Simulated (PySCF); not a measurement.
PySCF input file for Mg(GeH3)(OSiH3) (GeH6MgOSi), SMILES [SiH3][O][Mg][GeH3], B3LYP-D3(BJ)/def2-SVP. Coordinates come from a B3LYP-D3(BJ)/def2-SVP optimisation. The structure was generated by enumeration; whether it is a known compound was not checked. One conformer was computed; it need not be the lowest.

```python
import numpy as np
from pyscf import gto, scf, dft, df
from pyscf.hessian import thermo

mol = gto.M(
    atom='''
    Mg    0.00000000   -0.00000000   -0.23580488
    Ge   -0.00000000    0.00000000    2.33018361
    H     0.78727382    1.18996667    2.93630762
    H    -1.42417828    0.08681580    2.93630762
    H     0.63690446   -1.27678247    2.93630761
    O    -0.00000000   -0.00000000   -2.04020960
    Si    0.00000000    0.00000000   -3.68158127
    H     0.69815928   -1.20748845   -4.22710839
    H     0.69663602    1.20836790   -4.22710839
    H    -1.39479531   -0.00087946   -4.22710839
    ''',
    basis='def2-SVP',
    charge=0,
    spin=0,
    max_memory=1600,
    verbose=3,
)
mf = dft.RKS(mol, xc='b3lyp').density_fit(auxbasis='def2-universal-jkfit')
mf.disp = 'd3bj'
mf.grids.level = 3
mf.conv_tol = 1e-11
mf.max_cycle = 100
mf.kernel()

# [left out here: the lines that compute and print the analytic Hessian (its translational invariance restored by hand, since the grid's response is missing), thermochemistry and intensities]
```

Log of the run:

```
converged SCF energy = -2645.11145879429

WARN: DFTD3 does not support analytical Hessian, using finite difference


WARN: Mole.unit (angstrom) is changed to Bohr

Mode                                 0                   1                   2
Irrep
Freq [cm^-1]                      -21.0537             51.0639             51.0809
Reduced mass [au]                   1.0080              5.4824              5.4825
Force const [Dyne/A]               -0.0003              0.0084              0.0084
Char temp [K]                     -30.2915             73.4697             73.4941
Normal mode                   x     y     z       x     y     z       x     y     z
       0  Mg                -0.00 -0.00  0.00    0.01 -0.12  0.00    0.12  0.01 -0.00
       1  Ge                 0.00  0.00 -0.00   -0.00  0.03 -0.00   -0.03 -0.00  0.00
       2   H                 0.34 -0.22 -0.00   -0.00  0.07 -0.08   -0.07 -0.00  0.06
       3   H                 0.02  0.40  0.00   -0.00  0.07 -0.01   -0.07 -0.00 -0.10
       4   H                -0.36 -0.18  0.00   -0.00  0.07  0.09   -0.07 -0.00  0.04
       5   O                -0.00 -0.00  0.00    0.01 -0.13  0.00    0.13  0.01 -0.00
       6  Si                 0.00  0.00  0.00   -0.00  0.08  0.00   -0.08 -0.00 -0.00
       7   H                 0.36  0.21 -0.00   -0.01  0.15 -0.16   -0.15 -0.01 -0.08
       8   H                -0.36  0.21  0.00   -0.01  0.15  0.15   -0.15 -0.01 -0.09
       9   H                 0.00 -0.41 -0.00   -0.01  0.15  0.01   -0.15 -0.01  0.18
Mode                                 3                   4                   5
Irrep
Freq [cm^-1]                      134.0886            134.0929            198.3077
Reduced mass [au]                   6.7028              6.7023             13.6356
Force const [Dyne/A]                0.0710              0.0710              0.3159
Char temp [K]                     192.9237            192.9298            285.3207
Normal mode                   x     y     z       x     y     z       x     y     z
       0  Mg                 0.00 -0.13  0.00    0.13  0.00  0.00   -0.00  0.00  0.06
       1  Ge                -0.00  0.01 -0.00   -0.01 -0.00 -0.00   -0.00 -0.00 -0.08
       2   H                -0.00  0.07 -0.12   -0.07 -0.00  0.08   -0.00 -0.00 -0.07
       3   H                -0.00  0.07 -0.01   -0.07 -0.00 -0.15    0.00 -0.00 -0.07
       4   H                -0.00  0.07  0.13   -0.07 -0.00  0.06   -0.00  0.00 -0.07
       5   O                -0.00  0.17  0.00   -0.17 -0.00  0.00    0.00  0.00  0.09
       6  Si                 0.00 -0.01 -0.00    0.01  0.00  0.00   -0.00 -0.00  0.10
       7   H                 0.00 -0.07  0.14    0.07  0.00  0.08    0.00 -0.00  0.10
       8   H                 0.00 -0.07 -0.13    0.07  0.00  0.08    0.00  0.00  0.10
       9   H                 0.00 -0.08 -0.00    0.07  0.00 -0.16   -0.00  0.00  0.10
Mode                                 6                   7                   8
Irrep
Freq [cm^-1]                      368.5287            368.5307            554.4236
Reduced mass [au]                   1.1214              1.1214             12.6044
Force const [Dyne/A]                0.0897              0.0897              2.2827
Char temp [K]                     530.2307            530.2336            797.6921
Normal mode                   x     y     z       x     y     z       x     y     z
       0  Mg                -0.00 -0.05 -0.00    0.05 -0.00  0.00    0.00  0.00 -0.17
       1  Ge                 0.00  0.03 -0.00   -0.03  0.00 -0.00   -0.00 -0.00  0.01
       2   H                 0.00 -0.28  0.56    0.32 -0.06 -0.30    0.00  0.00  0.01
       3   H                -0.03 -0.34 -0.02    0.27 -0.03  0.64   -0.00  0.00  0.01
       4   H                -0.06 -0.28 -0.54    0.32  0.00 -0.34    0.00 -0.00  0.01
       5   O                 0.00  0.01  0.00   -0.01  0.00  0.00   -0.00 -0.00  0.00
       6  Si                 0.00  0.00  0.00   -0.00  0.00  0.00    0.00  0.00  0.10
       7   H                -0.00 -0.00  0.01    0.00 -0.00  0.01    0.00 -0.01  0.12
       8   H                -0.00 -0.00 -0.01    0.00 -0.00  0.00    0.00  0.01  0.12
       9   H                -0.00 -0.00  0.00    0.00 -0.00 -0.01   -0.01 -0.00  0.12
Mode                                 9                  10                  11
Irrep
Freq [cm^-1]                      740.1739            740.1991            792.6247
Reduced mass [au]                   1.2036              1.2036              1.0407
Force const [Dyne/A]                0.3885              0.3885              0.3852
Char temp [K]                    1064.9454           1064.9817           1140.4105
Normal mode                   x     y     z       x     y     z       x     y     z
       0  Mg                 0.00 -0.00  0.00    0.00  0.00  0.00   -0.00 -0.00 -0.01
       1  Ge                -0.00  0.00 -0.00   -0.00 -0.00 -0.00   -0.00 -0.00 -0.02
       2   H                 0.00 -0.00  0.00   -0.00  0.00  0.00   -0.11 -0.17  0.53
       3   H                -0.00  0.00 -0.00    0.00  0.00 -0.00    0.20 -0.01  0.53
       4   H                 0.00  0.00  0.00    0.00  0.00 -0.00   -0.09  0.18  0.53
       5   O                -0.07  0.00 -0.00   -0.00 -0.07  0.00    0.00  0.00  0.01
       6  Si                 0.06 -0.00 -0.00    0.00  0.06 -0.00   -0.00 -0.00 -0.01
       7   H                -0.17  0.03 -0.35    0.03 -0.20  0.60    0.00 -0.01  0.02
       8   H                -0.17 -0.03 -0.34   -0.03 -0.20 -0.60    0.00  0.01  0.02
       9   H                -0.22  0.00  0.69   -0.00 -0.15  0.01   -0.01 -0.00  0.02
Mode                                12                  13                  14
Irrep
Freq [cm^-1]                      892.9459            892.9540            964.4056
Reduced mass [au]                   1.0172              1.0172              1.0515
Force const [Dyne/A]                0.4779              0.4779              0.5762
Char temp [K]                    1284.7504           1284.7620           1387.5650
Normal mode                   x     y     z       x     y     z       x     y     z
       0  Mg                -0.00  0.00 -0.00    0.00  0.00 -0.00    0.00  0.00  0.00
       1  Ge                -0.01  0.01  0.00    0.01  0.01 -0.00    0.00  0.00 -0.00
       2   H                 0.60 -0.40  0.02    0.11  0.09 -0.34   -0.00  0.00 -0.00
       3   H                -0.14 -0.31 -0.31    0.02 -0.65  0.15    0.00 -0.00  0.00
       4   H                 0.31  0.28  0.28   -0.57 -0.20  0.19   -0.00 -0.00 -0.00
       5   O                 0.00 -0.00 -0.00   -0.00 -0.00  0.00   -0.01 -0.00 -0.00
       6  Si                 0.00 -0.00  0.00   -0.00 -0.00 -0.00    0.04  0.00  0.00
       7   H                -0.00 -0.00  0.00    0.00  0.00  0.00   -0.58 -0.38  0.09
       8   H                -0.00  0.00  0.00   -0.00 -0.00 -0.00   -0.52  0.36  0.12
       9   H                 0.00  0.00 -0.00   -0.00  0.00  0.00    0.09 -0.06 -0.20
Mode                                15                  16                  17
Irrep
Freq [cm^-1]                      964.4081           1014.6169           1070.0238
Reduced mass [au]                   1.0515              1.1338             11.1055
Force const [Dyne/A]                0.5762              0.6877              7.4916
Char temp [K]                    1387.5685           1459.8078           1539.5261
Normal mode                   x     y     z       x     y     z       x     y     z
       0  Mg                -0.00  0.00 -0.00    0.00  0.00  0.00    0.00  0.00 -0.05
       1  Ge                -0.00  0.00 -0.00    0.00  0.00  0.00   -0.00 -0.00  0.00
       2   H                 0.00 -0.00 -0.00    0.01  0.01 -0.02    0.01  0.01 -0.02
       3   H                -0.00 -0.00 -0.00   -0.01  0.00 -0.02   -0.01  0.00 -0.02
       4   H                -0.00  0.00  0.00    0.00 -0.01 -0.02    0.01 -0.01 -0.02
       5   O                 0.00 -0.01  0.00    0.00 -0.00  0.01   -0.00  0.00  0.22
       6  Si                -0.00  0.04 -0.00   -0.00 -0.00 -0.06    0.00 -0.00 -0.07
       7   H                -0.32 -0.09 -0.19    0.11 -0.18  0.50   -0.01  0.02 -0.10
       8   H                 0.42 -0.15  0.17    0.11  0.18  0.50   -0.01 -0.02 -0.10
       9   H                -0.01 -0.76  0.02   -0.21 -0.00  0.50    0.02  0.00 -0.10
Mode                                18                  19                  20
Irrep
Freq [cm^-1]                     2079.5513           2086.4044           2086.4106
Reduced mass [au]                   1.0131              1.0237              1.0237
Force const [Dyne/A]                2.5814              2.6256              2.6256
Char temp [K]                    2992.0114           3001.8715           3001.8803
Normal mode                   x     y     z       x     y     z       x     y     z
       0  Mg                -0.00 -0.00  0.00    0.00  0.00  0.00    0.00 -0.00 -0.00
       1  Ge                -0.00 -0.00 -0.01    0.01  0.01 -0.00    0.01 -0.01  0.00
       2   H                 0.30  0.45  0.20   -0.39 -0.60 -0.31    0.12  0.14  0.08
       3   H                -0.54  0.03  0.20   -0.51  0.05  0.22   -0.53  0.02  0.23
       4   H                 0.24 -0.48  0.20    0.11 -0.17  0.09   -0.31  0.64 -0.31
       5   O                 0.00  0.00 -0.00   -0.00 -0.00 -0.00   -0.00  0.00  0.00
       6  Si                 0.00  0.00  0.00   -0.00 -0.00 -0.00   -0.00  0.00  0.00
       7   H                -0.00  0.01  0.00   -0.00  0.00  0.00    0.00 -0.00 -0.00
       8   H                -0.00 -0.01  0.00    0.00  0.00 -0.00   -0.00 -0.00  0.00
       9   H                 0.01  0.00  0.00    0.00 -0.00  0.00    0.00  0.00  0.00
Mode                                21                  22                  23
Irrep
Freq [cm^-1]                     2181.1680           2181.1837           2196.3610
Reduced mass [au]                   1.0504              1.0504              1.0198
Force const [Dyne/A]                2.9444              2.9444              2.8984
Char temp [K]                    3138.2152           3138.2377           3160.0745
Normal mode                   x     y     z       x     y     z       x     y     z
       0  Mg                -0.00 -0.00 -0.00    0.00 -0.00 -0.00   -0.00  0.00 -0.00
       1  Ge                -0.00  0.00 -0.00    0.00 -0.00 -0.00   -0.00  0.00 -0.00
       2   H                 0.00  0.00  0.00    0.00  0.00  0.00    0.00  0.01  0.00
       3   H                 0.00 -0.00 -0.00   -0.00  0.00  0.00   -0.01  0.00  0.00
       4   H                 0.00 -0.00  0.00   -0.00  0.00 -0.00    0.00 -0.01  0.00
       5   O                 0.00  0.00 -0.00   -0.00  0.00  0.00    0.00 -0.00  0.00
       6  Si                -0.04 -0.00 -0.00    0.00 -0.04 -0.00   -0.00  0.00  0.02
       7   H                 0.17 -0.33 -0.14   -0.33  0.55  0.25    0.27 -0.46 -0.20
       8   H                 0.17  0.34 -0.15    0.33  0.55 -0.25    0.27  0.46 -0.20
       9   H                 0.74  0.00  0.29   -0.01 -0.02 -0.00   -0.53 -0.00 -0.20
temperature 298.1500 [K]
pressure 101325.00 [Pa]
Rotational constants [GHz] 41.97717 0.54616 0.54616
Symmetry number 3
Zero-point energy (ZPE) 0.05181 [Eh]   136036.629 [J/mol]
                           tot       elec      trans        rot        vib
Entropy [J/mol/K]       367.815      0.000    170.991    106.521     90.303
Cv [J/mol/K]            102.670      0.000     12.472     12.472     77.727
Cp [J/mol/K]            110.985      0.000     20.786     12.472     77.727
Internal energy [J/mol]                      3718.434   3718.434 149102.928
Internal energy [Eh]   -2645.05184  -2645.11146
Enthalpy [J/mol]                             6197.391   3718.434 149102.928
Enthalpy [Eh]          -2645.05089
Gibbs free energy [J/mol]                  -44783.466 -28040.684 122178.983
Gibbs free energy [Eh] -2645.09266
static polarisability / bohr^3: [[ 7.38850e+01 -0.00000e+00  1.00000e-03]
 [-0.00000e+00  7.38850e+01 -0.00000e+00]
 [-0.00000e+00  0.00000e+00  1.11672e+02]]
largest difference of analytic and finite-field dipole derivatives / e: 0.0029000308609394843
mode   freq/cm-1   IR/(km/mol)   Raman/(A^4/amu)   depolarisation
   1      -21.05         0.000             0.000            0.410
   2       51.06         2.358             0.458            0.750
   3       51.08         2.360             0.458            0.750
   4      134.09        36.151             1.548            0.750
   5      134.09        36.149             1.545            0.750
   6      198.31         0.042            20.975            0.169
   7      368.53         0.275             0.057            0.750
   8      368.53         0.275             0.057            0.750
   9      554.42        21.338             1.205            0.710
  10      740.17        64.548             9.043            0.750
  11      740.20        64.551             9.078            0.750
  12      792.62       338.719            12.107            0.043
  13      892.95        38.892            20.638            0.750
  14      892.95        38.893            20.645            0.750
  15      964.41        90.055            28.532            0.750
  16      964.41        90.056            28.515            0.750
  17     1014.62       448.289            23.959            0.742
  18     1070.02       426.367             6.137            0.175
  19     2079.55        97.580           280.120            0.000
  20     2086.40       130.810           191.162            0.750
  21     2086.41       130.805           191.164            0.750
  22     2181.17       199.527           101.766            0.750
  23     2181.18       199.541           101.688            0.750
  24     2196.36       133.187           237.531            0.003
max |gradient| / (hartree/bohr): 7.703345415942497e-05
APT charges: [ 1.0198  0.4806 -0.2509 -0.2509 -0.2509 -1.3421  1.586  -0.3305 -0.3305
 -0.3305]
```

The calculation finished and met its thresholds. The end point has an imaginary mode, so it is no minimum.
